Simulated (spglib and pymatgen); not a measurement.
Given:

```cif
data_H16B4Na4
_chemical_formula_sum 'Na4 B4 H16'
_space_group_name_H-M_alt 'P 1'
_space_group_IT_number 1
_cell_length_a 8.15022
_cell_length_b 4.40111
_cell_length_c 6.03646
_cell_angle_alpha 90.000
_cell_angle_beta 90.000
_cell_angle_gamma 90.000
loop_
_space_group_symop_operation_xyz
  'x, y, z'
loop_
_atom_site_label
_atom_site_type_symbol
_atom_site_fract_x
_atom_site_fract_y
_atom_site_fract_z
_atom_site_occupancy
Na1 Na 0.64024 0.25000 0.26820 1
Na2 Na 0.35976 0.75000 0.73180 1
Na3 Na 0.85976 0.75000 0.76820 1
Na4 Na 0.14024 0.25000 0.23180 1
B1 B 0.10580 0.25000 0.73010 1
B2 B 0.89420 0.75000 0.26990 1
B3 B 0.39420 0.75000 0.23010 1
B4 B 0.60580 0.25000 0.76990 1
H1 H 0.98038 0.25000 0.61875 1
H2 H 0.01962 0.75000 0.38125 1
H3 H 0.51962 0.75000 0.11875 1
H4 H 0.48038 0.25000 0.88125 1
H5 H 0.22683 0.25000 0.60980 1
H6 H 0.77317 0.75000 0.39020 1
H7 H 0.27317 0.75000 0.10980 1
H8 H 0.72683 0.25000 0.89020 1
H9 H 0.89006 0.97629 0.15097 1
H10 H 0.10994 0.02371 0.84903 1
H11 H 0.60994 0.02371 0.65097 1
H12 H 0.39006 0.97629 0.34903 1
H13 H 0.39006 0.52371 0.34903 1
H14 H 0.60994 0.47629 0.65097 1
H15 H 0.10994 0.47629 0.84903 1
H16 H 0.89006 0.52371 0.15097 1
```

**Question.** Find the space group, the conventional cell and the occupied Wyckoff positions.

**Answer.** Orthorhombic, point group mmm, Pearson symbol oP24; the primitive cell holds 24 atoms. Sites, in one of the equivalent choices of origin:

Space group Pnma (No. 62); a = 8.150 Å, b = 4.401 Å, c = 6.036 Å, α = β = γ = 90.00°

| atom | site | symmetry | x | y | z |
|---|---|---|---|---|---|
| Na | 4c | .m. | 0.1402 | 0.2500 | 0.2318 |
| B | 4c | .m. | 0.1058 | 0.2500 | 0.7301 |
| H | 4c | .m. | 0.0196 | 0.7500 | 0.3812 |
| H | 4c | .m. | 0.2268 | 0.2500 | 0.6098 |
| H | 8d | 1 | 0.1099 | 0.0237 | 0.8490 |

Structure: Materials Project mp-1190869, relaxed with DFT. (spglib and pymatgen; tolerance 0.01 Å.)
